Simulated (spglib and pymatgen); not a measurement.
```cif
data_Ca6Ga16
_chemical_formula_sum 'Ca6 Ga16'
_space_group_name_H-M_alt 'Immm'
_space_group_IT_number 71
_space_group_name_Hall '-I 2 2'
_cell_length_a 4.26788
_cell_length_b 4.29781
_cell_length_c 25.50932
_cell_angle_alpha 90.000
_cell_angle_beta 90.000
_cell_angle_gamma 90.000
loop_
_space_group_symop_operation_xyz
  'x, y, z'
  '-x, -y, -z'
  '-x, -y, z'
  'x, y, -z'
  'x, -y, -z'
  '-x, y, z'
  '-x, y, -z'
  'x, -y, z'
  'x+1/2, y+1/2, z+1/2'
  '-x+1/2, -y+1/2, -z+1/2'
  '-x+1/2, -y+1/2, z+1/2'
  'x+1/2, y+1/2, -z+1/2'
  'x+1/2, -y+1/2, -z+1/2'
  '-x+1/2, y+1/2, z+1/2'
  '-x+1/2, y+1/2, -z+1/2'
  'x+1/2, -y+1/2, z+1/2'
loop_
_atom_site_label
_atom_site_type_symbol
_atom_site_symmetry_multiplicity
_atom_site_Wyckoff_symbol
_atom_site_fract_x
_atom_site_fract_y
_atom_site_fract_z
_atom_site_occupancy
Ca1 Ca 2 a 0.00000 0.00000 0.00000 1
Ca2 Ca 4 j 0.50000 0.00000 0.14579 1
Ga1 Ga 4 i 0.00000 0.00000 0.25036 1
Ga2 Ga 4 i 0.00000 0.00000 0.45174 1
Ga3 Ga 4 j 0.00000 0.50000 0.09456 1
Ga4 Ga 4 j 0.00000 0.50000 0.19100 1
```

### Question
Do the factor-group analysis of the Γ-point phonons.

### Answer
Point group mmm, 11 atoms in the primitive cell, 33 modes. Γ = 5Ag + 5B2g + 5B3g + 6B1u + 6B2u + 6B3u. Acoustic: B1u + B2u + B3u. IR active: 5B1u + 5B2u + 5B3u. Raman active: 5Ag + 5B2g + 5B3g. Silent: none. (Labels as in phonopy's character tables, standard setting.)

The structure is the DFT-relaxed one (GGA, GGA+U or r2SCAN) of Materials Project entry mp-12611. (spglib and pymatgen; tolerance 0.01 Å.)
